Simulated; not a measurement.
**By hand: energy of one form of EuTiO3 over another**

Consider the energy of one form of EuTiO3 over another. The value is E(A) − E(B), in meV per atom.

A: EuTiO3 (I4/mcm), 10 atoms in the cell; this is a cell whose start was taken from, or built on, an entry of a structure database, and that this text hasn't matched to a measured one; metallic (partly filled levels) with PBE; spin state with PBE: parallel moments, net moment 13.7 μB a cell.
```xyz
10
Lattice="5.5066 0.0000 0.0000 0.0000 5.5066 0.0000 -2.7533 -2.7533 3.9622" Properties=species:S:1:pos:R:3 pbc="T T T"
Eu     2.7533     0.0000     1.9811
Eu     0.0000     2.7533     1.9811
Ti     0.0000     0.0000     0.0000
Ti     2.7533     2.7533     0.0000
O      2.7533     2.7533     1.9811
O      0.0000     0.0000     1.9811
O      1.6331     1.1202     3.9622
O      1.1202     1.6331     0.0000
O     -1.1202     1.6331     3.9622
O      3.8735     1.1202     0.0000
```

B: EuTiO3 (cubic perovskite, Pm-3m), 10 atoms in the cell; metallic (partly filled levels) with PBE; spin state with PBE: moments up on 1 and down on 1 atoms, net moment 0.0 μB a cell.
```yaml
crystal:
  lattice:
    - [0.00000, 3.92592, 3.92592]
    - [3.92592, 0.00000, 3.92592]
    - [3.92592, 3.92592, 0.00000]
  atoms:
    - { symbol: Eu, position: [0.00000, 0.00000, 0.00000] }
    - { symbol: Ti, position: [0.25000, 0.25000, 0.25000] }
    - { symbol: O, position: [0.00000, 0.50000, 0.00000] }
    - { symbol: O, position: [0.00000, 0.00000, 0.50000] }
    - { symbol: O, position: [0.50000, 0.00000, 0.00000] }
    - { symbol: Eu, position: [0.50000, 0.50000, 0.50000] }
    - { symbol: Ti, position: [0.75000, 0.75000, 0.75000] }
    - { symbol: O, position: [0.50000, 0.00000, 0.50000] }
    - { symbol: O, position: [0.50000, 0.50000, 0.00000] }
    - { symbol: O, position: [0.00000, 0.50000, 0.50000] }
```
Directions of the spins, in the order of the atoms (0 for none): + 0 0 0 0 - 0 0 0 0.

The program with PAW potentials; structures come from PBE relaxations, nuclei static, no net charge. The program runs with its default PAW set. Other levels take these structures. The lattices are those relaxed with PBE, so at other levels the solids can be strained, which adds to the spread. A dispersion term (D3(BJ), or D4 for r2SCAN) was computed beside these levels and is taken off wherever the name lacks it. The PAW files were made for PBE and serve at the other functionals too. Space groups of crystals are read within 0.01 Å. The runs are scalar-relativistic, without spin-orbit coupling. Runs with 4f elements can settle in higher electronic states, so these values are less sure. No search over spin orders was made beyond those shown. Where moments are parallel, another order may lie lower. The spin orders are those of the cells' starts and needn't be alike or lowest, so part of the difference is magnetic.

Total energies of the cells in eV, at zero smearing width. They compare only within one column; the weights balance every element.

```
cell                          atoms  weight        r2SCAN           LDA
----------------------------  -----  ------  ------------  ------------
A: EuTiO3 (I4/mcm)               10      +1  -25999.72773  -25381.45245
B: EuTiO3 (cubic perovskite)     10      −1  -25999.60520  -25381.20729
```

r2SCAN: (-25999.72773) − (-25999.60520) = -0.123 eV; dividing by 10 atoms gives -12 meV/atom.

LDA: (-25381.45245) − (-25381.20729) = -0.245 eV; dividing by 10 atoms gives -25 meV/atom.
